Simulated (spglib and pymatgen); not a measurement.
## VSi₃Mo₄ in I4/mcm

```cif
data_Mo16Si12V4
_chemical_formula_sum 'V4 Si12 Mo16'
_space_group_name_H-M_alt 'I4/mcm'
_space_group_IT_number 140
_space_group_name_Hall '-I 4 2c'
_cell_length_a 9.61072
_cell_length_b 9.61072
_cell_length_c 4.81827
_cell_angle_alpha 90.000
_cell_angle_beta 90.000
_cell_angle_gamma 90.000
loop_
_atom_site_label
_atom_site_type_symbol
_atom_site_symmetry_multiplicity
_atom_site_Wyckoff_symbol
_atom_site_fract_x
_atom_site_fract_y
_atom_site_fract_z
_atom_site_occupancy
V1 V 4 b 0.00000 0.50000 0.25000 1
Si1 Si 4 a 0.00000 0.00000 0.25000 1
Si2 Si 8 h 0.33730 0.16270 0.00000 1
Mo1 Mo 16 k 0.07830 0.22584 0.00000 1
```

Problem. What layers does a cut along (110) meet, and what is the surface unit cell?

Solution. Surface mesh 4.818 Å × 7.210 Å, angle 109.5°, area 32.74 Å². The stacking repeats (up to a lateral shift) every 6.796 Å. Layers (atoms within 0.1 Å grouped), per mesh:

| layer | height (Å) | atoms | gap to next (Å) |
|---|---|---|---|
| 1 | 0.00 | Si2 V2 | 1.33 |
| 2 | 1.33 | Mo2 | 0.88 |
| 3 | 2.21 | Si | 0.18 |
| 4 | 2.40 | Mo2 | 1.00 |
| 5 | 3.40 | Si2 | 1.00 |
| 6 | 4.40 | Mo2 | 0.18 |
| 7 | 4.58 | Si | 0.88 |
| 8 | 5.46 | Mo2 | 1.33 |

The structure is the DFT-relaxed one (GGA, GGA+U or r2SCAN) of Materials Project entry mp-1207805. By spglib and pymatgen, symprec 0.01 Å.
